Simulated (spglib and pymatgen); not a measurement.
An unreduced description of a crystal follows.

```yaml
crystal:
  lattice:
    - [-4.44993, 0.00000, 3.71448]
    - [-2.22496, 3.85375, 0.00000]
    - [-6.67489, 3.85375, -3.71448]
  atoms:
    - { symbol: Al, position: [0.04426, 0.06037, 0.98871] }
    - { symbol: Al, position: [0.54426, 0.56037, 0.48871] }
    - { symbol: Ga, position: [0.37760, 0.39370, 0.32204] }
    - { symbol: Ga, position: [0.87760, 0.89370, 0.82204] }
    - { symbol: Gd, position: [0.46093, 0.47703, 0.90537] }
    - { symbol: Gd, position: [0.96093, 0.97703, 0.40537] }
```

Question: Reduce this cell to its standard setting and name the space group.

Answer: Hexagonal, point group -6m2, Pearson symbol hP3; the primitive cell holds 3 atoms. Sites, in one of the equivalent choices of origin:

Space group P-6m2 (No. 187); a = b = 4.450 Å, c = 3.714 Å, α = β = 90.00°, γ = 120.00°

```
atom  site  symmetry       x       y       z
----  ----  --------  ------  ------  ------
Gd      1e      -6m2  0.6667  0.3333  0.0000
Al      1b      -6m2  0.0000  0.0000  0.5000
Ga      1d      -6m2  0.3333  0.6667  0.5000
```

Structure: Materials Project mp-1224663, relaxed with DFT. Worked out with spglib and pymatgen to 0.01 Å.
